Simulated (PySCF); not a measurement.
Gas-phase reaction: Ga2H6 + 3 O2 = 2 GaOH + 4 OH

Computed with PySCF and rigid-rotor harmonic-oscillator thermochemistry at 1 bar. † marks an energy on the PBE0/def2-TZVP geometry and frequencies; other levels use their own. MP2 and CCSD(T) freeze the core. 6-31G* has spherical d functions here. Open shells (unrestricted): O2 (multiplicity 3), OH (multiplicity 2, electronic degeneracy 4); the rest are closed-shell singlets. Spin-orbit splitting is ignored; it lowers the true energy and changes the entropy of OH. B3LYP is the form with VWN-RPA correlation. Ga: all electrons, no relativistic terms. Ga2H6, GaOH: computed as isolated molecules; such fragments, hydroxides, amides, oligomers or adducts are transient or little studied in the gas. MP2 isn't extrapolated to the basis-set limit; its ΔH°(298 K) is -167.6 kJ in def2-SVP and -263.0 kJ in def2-TZVPP. CCSD(T) isn't extrapolated to the basis-set limit; its ΔH°(298 K) is -214.4 kJ in def2-SVP and -288.4 kJ in def2-TZVPP. The harmonic model lacks anharmonicity and excited electronic states, which grow with temperature; levels with a mode under 35 cm⁻¹ are left out.

| level | ΔE electronic, kJ | ΔH°(298 K), kJ | ΔS°(298 K), J/K | ΔG°(1000 K), kJ |
|---|---|---|---|---|
| B3LYP/6-31G* | -185 | -165 | 317 | -484 |
| B3LYP/def2-TZVP† | -301 | -281 | 319 | -604 |
| CCSD(T)/def2-TZVPP† | -308 | -288 | 319 | -611 |
| HF/6-31G* | -457 | -435 | 318 | -757 |
| HF/def2-TZVP† | -534 | -514 | 319 | -837 |
| MP2/def2-SVP† | -187 | -168 | 319 | -491 |
| PBE0/def2-QZVP† | -270 | -250 | 319 | -573 |
| PBE0/def2-TZVP | -232 | -213 | 319 | -536 |
| r2SCAN/def2-TZVP† | -194 | -174 | 319 | -497 |
| ωB97X-V/def2-TZVP† | -207 | -188 | 319 | -511 |
ΔH° is lowest at HF/def2-TZVP† and highest at B3LYP/6-31G*. No reference value is set beside these.
